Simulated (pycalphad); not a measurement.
Phase fractions of W-10.36Al (at.%)

Source of the numbers: pycalphad with the COST 507 light-alloy database (1999); pressure 1 atm. No gas phase is included, though pure Al would boil below 2777 °C. The data set is of 1999 and partly superseded. Amounts are mole fractions of atoms. Diffusion is slow at the low end, where real alloys seldom reach equilibrium.

| T (°C) | bcc | liquid | AL4W |
|---|---|---|---|
| 2777 | 0.886 | 0.114 | - |
| 2677 | 0.896 | 0.104 | - |
| 2577 | 0.905 | 0.095 | - |
| 2477 | 0.913 | 0.087 | - |
| 2377 | 0.920 | 0.080 | - |
| 2277 | 0.928 | 0.072 | - |
| 2177 | 0.935 | 0.065 | - |
| 2077 | [?] | [?] | - |
| 1977 | 0.951 | 0.049 | - |
| 1877 | 0.961 | 0.039 | - |
| 1777 | 0.973 | 0.027 | - |
| 1677 | 0.988 | 0.012 | - |
| 1577 | 1.000 | - | - |
| 977 | 1.000 | - | - |
| 877 | 0.989 | - | 0.011 |
| 777 | 0.972 | - | 0.028 |
| 677 | [?] | - | [?] |
| 577 | 0.942 | - | 0.058 |
| 477 | 0.928 | - | 0.072 |
| 377 | 0.915 | - | 0.085 |
| 277 | 0.902 | - | 0.098 |

Q: Complete the blanks.

A: 
- 2077, bcc: 0.943
- 2077, liquid: 0.057
- 677, bcc: 0.956
- 677, AL4W: 0.044

Database names, with the compositions (at.%) that they take in these runs: AL4W: Al 80 W 20.
